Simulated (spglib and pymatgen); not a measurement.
# LaAlSi in I4₁md

```cif
data_Al4La4Si4
_chemical_formula_sum 'La4 Al4 Si4'
_space_group_name_H-M_alt 'I41md'
_space_group_IT_number 109
_space_group_name_Hall 'I 4bw -2'
_cell_length_a 4.33376
_cell_length_b 4.33376
_cell_length_c 14.64830
_cell_angle_alpha 90.000
_cell_angle_beta 90.000
_cell_angle_gamma 90.000
loop_
_atom_site_label
_atom_site_type_symbol
_atom_site_symmetry_multiplicity
_atom_site_Wyckoff_symbol
_atom_site_fract_x
_atom_site_fract_y
_atom_site_fract_z
_atom_site_occupancy
La1 La 4 a 0.00000 0.00000 0.12503 1
Al1 Al 4 a 0.00000 0.00000 0.70826 1
Si1 Si 4 a 0.00000 0.00000 0.54171 1
```

Question: How many optical modes are there at Γ, of which symmetry, and which show in IR and Raman spectra?

Answer: Point group 4mm, 6 atoms in the primitive cell, 18 modes. Γ = 3A1 + 3B1 + 6E. Acoustic: A1 + E. IR active: 2A1 + 5E. Raman active: 2A1 + 3B1 + 5E. Silent: none. (Labels as in phonopy's character tables, standard setting.)

The structure is the DFT-relaxed one (GGA, GGA+U or r2SCAN) of Materials Project entry mp-1222884. Analysis: spglib and pymatgen, 0.01 Å.
